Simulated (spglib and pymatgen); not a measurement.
Space group Pnma (No. 62); a = 12.010 Å, b = 8.302 Å, c = 7.684 Å, α = 90.00°, β = 90.00°, γ = 90.00°

| atom | site | symmetry | x | y | z |
|---|---|---|---|---|---|
| Na | 8d | 1 | 0.1774 | 0.0036 | 0.0210 |
| Sm | 4c | .m. | 0.4934 | 0.2500 | 0.0861 |
| Cl | 4c | .m. | 0.1806 | 0.7500 | 0.3555 |
| Cl | 8d | 1 | 0.0913 | 0.0457 | 0.6628 |
| Cl | 4c | .m. | 0.4950 | 0.2500 | 0.4461 |
| Cl | 4c | .m. | 0.2151 | 0.2500 | 0.3168 |

**Question.** Expand the sites to the full conventional cell.

**Answer.** 32 atoms, in fractional coordinates:

| atom | x | y | z |
|---|---|---|---|
| Na | 0.1774 | 0.0036 | 0.0210 |
| Na | 0.1774 | 0.4964 | 0.0210 |
| Na | 0.3226 | 0.5036 | 0.5210 |
| Na | 0.3226 | 0.9964 | 0.5210 |
| Na | 0.6774 | 0.0036 | 0.4790 |
| Na | 0.6774 | 0.4964 | 0.4790 |
| Na | 0.8226 | 0.5036 | 0.9790 |
| Na | 0.8226 | 0.9964 | 0.9790 |
| Sm | 0.0066 | 0.7500 | 0.5861 |
| Sm | 0.4934 | 0.2500 | 0.0861 |
| Sm | 0.5066 | 0.7500 | 0.9139 |
| Sm | 0.9934 | 0.2500 | 0.4139 |
| Cl | 0.1806 | 0.7500 | 0.3555 |
| Cl | 0.3194 | 0.2500 | 0.8555 |
| Cl | 0.6806 | 0.7500 | 0.1445 |
| Cl | 0.8194 | 0.2500 | 0.6445 |
| Cl | 0.0913 | 0.0457 | 0.6628 |
| Cl | 0.0913 | 0.4543 | 0.6628 |
| Cl | 0.4087 | 0.5457 | 0.1628 |
| Cl | 0.4087 | 0.9543 | 0.1628 |
| Cl | 0.5913 | 0.0457 | 0.8372 |
| Cl | 0.5913 | 0.4543 | 0.8372 |
| Cl | 0.9087 | 0.5457 | 0.3372 |
| Cl | 0.9087 | 0.9543 | 0.3372 |
| Cl | 0.0050 | 0.7500 | 0.9461 |
| Cl | 0.4950 | 0.2500 | 0.4461 |
| Cl | 0.5050 | 0.7500 | 0.5539 |
| Cl | 0.9950 | 0.2500 | 0.0539 |
| Cl | 0.2151 | 0.2500 | 0.3168 |
| Cl | 0.2849 | 0.7500 | 0.8168 |
| Cl | 0.7151 | 0.2500 | 0.1832 |
| Cl | 0.7849 | 0.7500 | 0.6832 |

The structure is the DFT-relaxed one (GGA, GGA+U or r2SCAN) of Materials Project entry mp-1210374. By spglib and pymatgen, symprec 0.01 Å.
